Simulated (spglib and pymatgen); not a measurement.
Given:

```yaml
crystal:
  lattice:
    - [0.00000, 4.63417, 4.63417]
    - [4.63417, 0.00000, 4.63417]
    - [4.63417, 4.63417, 0.00000]
  atoms:
    - { symbol: Cs, position: [0.25000, 0.25000, 0.25000] }
    - { symbol: Cs, position: [0.75000, 0.75000, 0.75000] }
    - { symbol: Rb, position: [0.50000, 0.50000, 0.50000] }
    - { symbol: Cu, position: [0.00000, 0.00000, 0.00000] }
    - { symbol: F, position: [0.79066, 0.20934, 0.20934] }
    - { symbol: F, position: [0.20934, 0.79066, 0.79066] }
    - { symbol: F, position: [0.20934, 0.79066, 0.20934] }
    - { symbol: F, position: [0.79066, 0.20934, 0.79066] }
    - { symbol: F, position: [0.20934, 0.20934, 0.79066] }
    - { symbol: F, position: [0.79066, 0.79066, 0.20934] }
```

### Question
Determine the space group and list the independent atoms.

### Answer
Cubic, point group m-3m, Pearson symbol cF40; the primitive cell holds 10 atoms. Sites, in one of the equivalent choices of origin:

Space group Fm-3m (No. 225); a = 9.2683 Å, b = 9.2683 Å, c = 9.2683 Å, α = 90.00°, β = 90.00°, γ = 90.00°

```csv
atom,site,symmetry,x,y,z
Cs,8c,-43m,0.2500,0.2500,0.2500
Rb,4b,m-3m,0.5000,0.5000,0.5000
Cu,4a,m-3m,0.0000,0.0000,0.0000
F,24e,4m.m,0.0000,0.0000,0.2093
```

Structure: Materials Project mp-1206535, relaxed with DFT. By spglib and pymatgen, symprec 0.01 Å.
